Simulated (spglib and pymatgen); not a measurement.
Simulated powder pattern, Co Kα, λ = 1.79026 Å (kinematic, ideal powder, no thermal factors, no anomalous dispersion; the 14 strongest lines at most, above 1 %, up to 2θ = 90°):

```json
[
 {"2θ (°)": "34.57", "I/Imax (%)": "4.3"},
 {"2θ (°)": "40.13", "I/Imax (%)": "100"},
 {"2θ (°)": "58.06", "I/Imax (%)": "63"},
 {"2θ (°)": "69.36", "I/Imax (%)": "1.7"},
 {"2θ (°)": "72.93", "I/Imax (%)": "20"},
 {"2θ (°)": "86.67", "I/Imax (%)": "9.9"}
]
```

Task: Pick the candidate that matches the pattern.
A. Sc4C3, I-43d (No. 220), a = b = c = 7.2144 Å, α = β = γ = 90.00°
B. ScCl3, R-3, hexagonal axes (No. 148), a = b = 6.4087 Å, c = 18.2511 Å, α = β = 90.00°, γ = 120.00°
C. ScI3, P6₃/mmc (No. 194), a = b = 10.8119 Å, c = 3.8134 Å, α = β = 90.00°, γ = 120.00°
D. ScS, Fm-3m (No. 225), a = b = c = 5.2176 Å, α = β = γ = 90.00°

Result: D, ScS, Fm-3m (No. 225), a = b = c = 5.2176 Å, α = β = γ = 90.00°

Other candidates: Sc4C3, DFT-relaxed, Materials Project mp-15661; ScI3, DFT-relaxed, Materials Project mp-1186991; ScCl3, DFT-relaxed, Materials Project mp-23309.

Coordinates from mp-1476 of the Materials Project (computed, not measured). (spglib and pymatgen; tolerance 0.01 Å.)
